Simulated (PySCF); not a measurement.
C3H3BO3, SMILES C=C1OB(O)C1=O. Geometry: PBE-D3(BJ)/def2-SVP. The structure was generated by enumeration, and PubChem lists no compound with its InChIKey, so it may never have been made. One conformer was computed; it need not be the lowest.

All values below come from PBE-D3(BJ)/def2-SVP (PySCF).

Harmonic wavenumbers (cm⁻¹): 105, 236, 248, 278, 408, 518, 552, 577, 697, 705, 760, 837, 872, 880, 933, 1106, 1210, 1329, 1496, 1693, 1824, 3097, 3207, 3763. Rotational constants (GHz): 4.343, 2.432, 1.559; symmetry number 1.

### Question
Work out the zero-point energy and the ideal-gas rigid-rotor harmonic-oscillator thermochemistry at 298.15 K and 1 atm.

### Answer
ZPE = ½ Σ hcν = ½ × 27331 cm⁻¹ = 163.47 kJ/mol. H − E(el) = 182.97 kJ/mol. Entropy in J/(mol K): translation 165.91, rotation 114.52, vibration 52.97, total 333.39. G − E(el) = 83.57 kJ/mol. Cp = 105.74 J/(mol K). Modes under 150 cm⁻¹ make the vibrational entropy uncertain.
